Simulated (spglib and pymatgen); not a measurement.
Simulated powder pattern, Fe Kα, λ = 1.93735 Å (kinematic, ideal powder, no thermal factors, no anomalous dispersion; the 14 strongest lines at most, above 1 %, up to 2θ = 90°):

```json
[
 {"2θ (°)": "22.18", "I/Imax (%)": "20"},
 {"2θ (°)": "28.35", "I/Imax (%)": "15"},
 {"2θ (°)": "30.35", "I/Imax (%)": "100"},
 {"2θ (°)": "32.04", "I/Imax (%)": "19"},
 {"2θ (°)": "32.76", "I/Imax (%)": "42"},
 {"2θ (°)": "40.30", "I/Imax (%)": "41"},
 {"2θ (°)": "43.51", "I/Imax (%)": "18"},
 {"2θ (°)": "43.66", "I/Imax (%)": "34"},
 {"2θ (°)": "45.26", "I/Imax (%)": "18"},
 {"2θ (°)": "46.28", "I/Imax (%)": "21"},
 {"2θ (°)": "46.62", "I/Imax (%)": "26"},
 {"2θ (°)": "49.82", "I/Imax (%)": "14"},
 {"2θ (°)": "52.70", "I/Imax (%)": "16"},
 {"2θ (°)": "56.82", "I/Imax (%)": "16"}
]
```

### Question
To which candidate does the pattern belong?
(A) Co2(GeS)3, R-3, hexagonal axes (No. 148), a = b = 11.3013 Å, c = 13.8712 Å, α = β = 90.00°, γ = 120.00°
(B) La4(GeS4)3, R3c, hexagonal axes (No. 161), a = b = 19.5834 Å, c = 8.1355 Å, α = β = 90.00°, γ = 120.00°
(C) La4(DyS2)11, C2/m (No. 12), a = 39.4584 Å, b = 3.9894 Å, c = 11.4278 Å, α = γ = 90.00°, β = 91.67°
(D) Ba3GeS5, Pnma (No. 62), a = 12.1540 Å, b = 9.6307 Å, c = 8.7099 Å, α = β = γ = 90.00°

### Answer
B, La4(GeS4)3, R3c, hexagonal axes (No. 161), a = b = 19.5834 Å, c = 8.1355 Å, α = β = 90.00°, γ = 120.00°

Other candidates: La4(DyS2)11, DFT-relaxed, Materials Project mp-1197619; Co2(GeS)3, DFT-relaxed, Materials Project mp-2956; Ba3GeS5, DFT-relaxed, Materials Project mp-1200759.

Structure: Materials Project mp-650031, relaxed with DFT. By spglib and pymatgen, symprec 0.01 Å.
